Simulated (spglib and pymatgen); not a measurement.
**Sb4IO6: one structure**

```yaml
crystal:
  lattice:
    - [9.57536, -2.08403, 0.00000]
    - [9.57536, 2.08403, 0.00000]
    - [-3.65129, 0.00000, 10.64763]
  atoms:
    - { symbol: Sb, position: [0.26630, 0.26630, 0.16760] }
    - { symbol: Sb, position: [0.73370, 0.73370, 0.83240] }
    - { symbol: Sb, position: [0.49500, 0.49500, 0.26890] }
    - { symbol: Sb, position: [0.50500, 0.50500, 0.73110] }
    - { symbol: Sb, position: [0.07990, 0.07990, 0.97990] }
    - { symbol: Sb, position: [0.92010, 0.92010, 0.02010] }
    - { symbol: Sb, position: [0.30890, 0.30890, 0.66560] }
    - { symbol: Sb, position: [0.69110, 0.69110, 0.33440] }
    - { symbol: I, position: [0.11060, 0.11060, 0.52260] }
    - { symbol: I, position: [0.88940, 0.88940, 0.47740] }
    - { symbol: O, position: [0.26640, 0.26640, 0.80940] }
    - { symbol: O, position: [0.73360, 0.73360, 0.19060] }
    - { symbol: O, position: [0.03150, 0.03150, 0.79040] }
    - { symbol: O, position: [0.96850, 0.96850, 0.20960] }
    - { symbol: O, position: [0.42990, 0.42990, 0.08080] }
    - { symbol: O, position: [0.57010, 0.57010, 0.91920] }
    - { symbol: O, position: [0.20450, 0.20450, 0.28930] }
    - { symbol: O, position: [0.79550, 0.79550, 0.71070] }
    - { symbol: O, position: [0.18680, 0.18680, 0.99810] }
    - { symbol: O, position: [0.81320, 0.81320, 0.00190] }
    - { symbol: O, position: [0.41340, 0.41340, 0.78090] }
    - { symbol: O, position: [0.58660, 0.58660, 0.21910] }
```

Q: Compute the reciprocal basis b1, b2, b3 (a_i·b_j = 2π δ_ij).

A: rows in 1/Å:
```
 0.3281  -1.5075   0.1125
 0.3281   1.5075   0.1125
 0.0000   0.0000   0.5901
```

Zone volume 0.5837 Å⁻³.

Q: Reduce the Γ-centred 6×6×2 Monkhorst–Pack mesh by symmetry and time reversal: how many points are left?

A: 26 of 72.

Structure: Materials Project mp-1192087, relaxed with DFT. Worked out with spglib and pymatgen to 0.01 Å.
